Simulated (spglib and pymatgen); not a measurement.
Film: Ba2Zn, I4/mmm (No. 139), a = b = 4.1509 Å, c = 15.2322 Å, α = β = γ = 90.00°.

Substrate: MgO, Fm-3m (No. 225), a = b = c = 4.1940 Å, α = β = γ = 90.00°; face (001).

How well do low-index faces of Ba2Zn match MgO (001)? Give a small common cell within about 3 % in length and 1 % in angle.

Several could match; the one computed here: lattice matching after Zur and McGill, cells up to 250 Å², about 3 % in length and 1 % in angle, strain as put on the film; geometry alone, chemistry at the interface ignored.

```tsv
film face	film meshes	substrate meshes	area (Å²)	side 1 (Å)	side 2 (Å)	angle (°)	strain 1 (%)	strain 2 (%)
(001)	1	2	17.6	4.19	4.19	90.0	+1.0	+1.0
(100)	3	22	193.5	4.19	46.13	90.0	+1.0	+1.0
(110)	2	10	87.9	5.93	14.83	90.0	+1.0	-2.7
(101)	3	11	96.7	4.19	23.16	84.8	+1.0	-2.6
```

MgO: Structure: Materials Project mp-1265, relaxed with DFT.

Structure: Materials Project mp-1018178, relaxed with DFT. Analysis: spglib and pymatgen, 0.01 Å.
